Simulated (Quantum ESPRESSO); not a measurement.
Field gradients of Cs₂LiScCl₆ from a PBE PAW density (pw.x of a modified build of Quantum ESPRESSO, JTH datasets) with the all-electron reconstruction of Petrilli and co-workers, 25 Ha, k-mesh 4×4×4 through Γ:

```
CELL_PARAMETERS angstrom
      0.00000     5.20595     5.20595
      5.20595     0.00000     5.20595
      5.20595     5.20595     0.00000
ATOMIC_POSITIONS crystal
  Cs 0.75000 0.75000 0.75000
  Cs 0.25000 0.25000 0.25000
  Li 0.50000 0.50000 0.50000
  Sc 0.00000 0.00000 0.00000
  Cl 0.75814 0.24186 0.24186
  Cl 0.24186 0.75814 0.75814
  Cl 0.24186 0.75814 0.24186
  Cl 0.75814 0.24186 0.75814
  Cl 0.24186 0.24186 0.75814
  Cl 0.75814 0.75814 0.24186
```
The geometry is a computed Materials Project entry, not a measured one. It is Cs2LiScCl6 in Fm-3m; whether this form has been observed was not checked. Stability against distortions was not tested. The run has no spin polarisation.

Vzz is the sum of three terms, each taken along its main axis: the smooth valence density, the ions (nucleus and frozen core) with the augmentation charges of all other spheres, and the all-electron minus smooth density in the atom's own sphere. The split hangs on the datasets.  Cores are frozen. Against all-electron runs on small test molecules, this scheme's |Vzz| missed by −3 to −9 % on Cl.

```tsv
site	smooth valence density	ions and other spheres	own sphere	Vzz (a.u.)
Cl (atoms 5, 6, 7, 8, 9, 10)	-0.101	0.145	(withheld)	(withheld)
```

**Question.** Complete the blanks.

**Answer.** 
- Cl (atoms 5, 6, 7, 8, 9, 10), own sphere: 0.670
- Cl (atoms 5, 6, 7, 8, 9, 10), Vzz (a.u.): 0.715
